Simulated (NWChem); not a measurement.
# C3H7O2, doublet; SMILES O(CC[O])C

```xyz
12

C      0.5732     1.9362     0.1738
O     -0.5173     1.2121    -0.3087
C     -0.6732    -0.0555     0.2538
C      0.2479    -1.1025    -0.3843
O      0.1338    -2.3389     0.1352
H      0.5154     2.0857     1.2699
H      1.5466     1.4566    -0.0509
H      0.5629     2.9211    -0.3136
H     -1.7172    -0.3600     0.0800
H     -0.5070    -0.0491     1.3495
H      0.1592    -1.0846    -1.4948
H      1.3144    -0.8178    -0.1991
```
Atoms are numbered in this order, from 1.

Computed with NWChem. Spin-unrestricted. The geometry was optimised at PBE0/def2-SVP, spin-unrestricted. No stability test was run on the SCF state. Solvent water, SMD (1 M gas to 1 M solution), gas-phase geometry. Reactions with the solvent are ignored.

For level B3LYP/def2-SVPD:

```yaml
dipole in solution (D): 3.02
```

Q: What are these values for level B3LYP/def2-TZVP?

A: dipole in solution (D): 2.89
